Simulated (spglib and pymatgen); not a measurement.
Total pair distribution g(r) of the ideal crystal, all pairs weighted alike, broadened by a Gaussian of σ = 0.08 Å:

```
r (Å) | g(r)
      0.6 |  0.00
      0.7 |  0.03
      0.8 | #### 0.90
      0.9 | ####################### 5.49
      1.0 | ############################## 7.18
      1.1 | ######## 2.01
      1.2 | # 0.12
      1.3 |  0.01
      1.4 | # 0.14
      1.5 | #### 0.96
      1.6 | ###### 1.41
      1.7 | ## 0.44
      1.8 |  0.03
      1.9 |  0.07
      2.0 | ## 0.51
      2.1 | ### 0.83
      2.2 | # 0.28
      2.3 |  0.02
      2.4 |  0.00
      2.5 |  0.05
      2.6 | ## 0.38
      2.7 | ###### 1.32
      2.8 | ########## 2.28
      2.9 | ######## 1.89
      3.0 | ###### 1.38
      3.1 | ##### 1.12
      3.2 | ### 0.76
      3.3 | #### 1.05
      3.4 | ###### 1.32
      3.5 | ###### 1.43
      3.6 | ###### 1.47
      3.7 | ##### 1.24
      3.8 | ####### 1.59
      3.9 | ####### 1.59
      4.0 | ##### 1.14
      4.1 | #### 0.86
      4.2 | #### 1.00
      4.3 | ##### 1.12
      4.4 | #### 1.05
      4.5 | ##### 1.24
      4.6 | ##### 1.12
      4.7 | #### 0.84
      4.8 | #### 0.93
      4.9 | #### 0.85
      5.0 | ## 0.58
      5.1 | ## 0.43
      5.2 | ## 0.47
      5.3 | ### 0.62
      5.4 | ### 0.73
      5.5 | ### 0.76
      5.6 | ### 0.74
      5.7 | #### 0.90
      5.8 | #### 0.94
      5.9 | #### 0.92
      6.0 | #### 1.03
```

Question: Pick the candidate that matches the pair distribution.
(A) MgH2SeO5, C2/c (No. 15), a = 7.0391 Å, b = 8.2414 Å, c = 7.7828 Å, α = γ = 90.00°, β = 116.16°
(B) MgH12(I4O3)2, P-1 (No. 2), a = 7.7312 Å, b = 9.1270 Å, c = 9.6841 Å, α = 63.86°, β = 67.63°, γ = 77.03°
(C) BaH4(IO)2, C2/c (No. 15), a = 11.1109 Å, b = 7.6599 Å, c = 8.8009 Å, α = γ = 90.00°, β = 110.96°
(D) Mg3Si2H4O9, P31m (No. 157), a = b = 5.3714 Å, c = 7.3776 Å, α = β = 90.00°, γ = 120.00°

Answer: B, MgH12(I4O3)2, P-1 (No. 2), a = 7.7312 Å, b = 9.1270 Å, c = 9.6841 Å, α = 63.86°, β = 67.63°, γ = 77.03°

Other candidates: MgH2SeO5, DFT-relaxed, Materials Project mp-23966; Mg3Si2H4O9, DFT-relaxed, Materials Project mp-23764; BaH4(IO)2, DFT-relaxed, Materials Project mp-24090.

Structure: Materials Project mp-707735, relaxed with DFT. Worked out with spglib and pymatgen to 0.01 Å.
